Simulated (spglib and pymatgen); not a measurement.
A powder of Cs2InBiCl6 is cubic.

Simulated powder pattern, Cu Kα, λ = 1.54184 Å (kinematic, ideal powder, no thermal factors, no anomalous dispersion; the 18 strongest lines at most, above 1 %, up to 2θ = 90°):

```tsv
2θ (°)	I/Imax (%)
13.36	8.3
15.44	8.4
21.91	100
25.75	3.5
26.91	4.0
31.17	51
34.96	4.2
38.43	48
44.67	36
50.28	23
55.47	12
60.35	27
65.01	5.7
69.50	13
73.86	16
78.12	6.6
82.32	12
86.48	15
```

Q: What lattice and cell parameters give these lines?

A: Centring F, a = b = c = 11.4766 Å, α = β = γ = 90.00°. Lines: 13.36° (111), 15.44° (200), 21.91° (220), 25.75° (311), 26.91° (222), 31.17° (400), 34.96° (420), 38.43° (422), 44.67° (440), 50.28° (620), 55.47° (444), 60.35° (642), 65.01° (800), 69.50° (822)+(660), 73.86° (840), 78.12° (664), 82.32° (844), 86.48° (862)+(10 2 0). The structure behind the pattern has space group Fm-3m (No. 225); the lines alone need not fix it.

Coordinates from mp-1112889 of the Materials Project (computed, not measured). By spglib and pymatgen, symprec 0.01 Å.
